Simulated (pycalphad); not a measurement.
Computed with pycalphad from the COST 507 light-alloy database (1999), at 1 atm. No gas phase is included, though pure Zn would boil below 1450 K. The data set is of 1999 and partly superseded. Kinetics are ignored, which matters at the lower temperatures.

Problem. How does the equilibrium phase assembly of Zn-6.492Al (wt.%) change on cooling from 1450 K to 350 K?

Solution. 
```tsv
T (K)	phases above	phases below
669.4	liquid	fcc + liquid
654.0	fcc + liquid	fcc + hcp (Zn)
```
Changes were sought between steps of 50 K, so a narrower field can be missed.
